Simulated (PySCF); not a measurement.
Gas-phase reaction: W₂O₆ + 3 F₂ = 2 WO₂F₂ + 2 FO

Method: PySCF energies plus ideal-gas RRHO corrections (1 bar). † marks an energy on the PBE0/def2-TZVP geometry and frequencies; other levels use their own. MP2 freezes the core. Open shells (unrestricted): FO (multiplicity 2); the rest are closed-shell singlets. Spin-orbit splitting is ignored; it lowers the true energy and changes the entropy of FO. B3LYP is the form with VWN-RPA correlation. W: scalar-relativistic def2 core potential, no spin-orbit coupling. W₂O₆, WO₂F₂: computed as isolated molecules; such fragments, hydroxides, amides, oligomers or adducts are transient or little studied in the gas. MP2 isn't extrapolated to the basis-set limit.

| level | ΔH°(298 K), kJ |
|---|---|
| B3LYP/def2-TZVP† | ? |
| M06-2X/def2-TZVP† | -641 |
| MP2/def2-SVP† | ? |
| MP2/def2-TZVPP† | -565 |
| PBE0/def2-QZVP† | -671 |
| PBE0/def2-SVP† | ? |
| PBE0/def2-TZVP | ? |
| r2SCAN/def2-TZVP† | -666 |

Q: Complete the blanks.

A: 
- B3LYP/def2-TZVP†, ΔH°(298 K), kJ: -672
- MP2/def2-SVP†, ΔH°(298 K), kJ: -601
- PBE0/def2-SVP†, ΔH°(298 K), kJ: -694
- PBE0/def2-TZVP, ΔH°(298 K), kJ: -661
